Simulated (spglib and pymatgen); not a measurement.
SrFe2(P2O7)2: triclinic, a = 4.8699 Å, b = 7.2011 Å, c = 7.9791 Å, α = 89.64°, β = 87.41°, γ = 72.95°.

Give the spacings of the planes (3 -1 2) and (-1 0 2) and the angle between them.

d(3 -1 2) = 1.361 Å, d(-1 0 2) = 2.961 Å, angle between normals 111.3°; both lie in the zone [-2 -8 -1].

Give the spacings of the planes (1 -1 3) and (3 -2 1) and the angle between them.

d(1 -1 3) = 2.136 Å, d(3 -2 1) = 1.272 Å, angle between normals 44.9°; both lie in the zone [581].

Compute d for (0 -1 1) and (-2 3 2) and their interplanar angle.

d(0 -1 1) = 5.229 Å, d(-2 3 2) = 1.337 Å, angle between normals 109.4°; both lie in the zone [-5 -2 -2].

Structure: Materials Project mp-556067, relaxed with DFT. By spglib and pymatgen, symprec 0.01 Å.
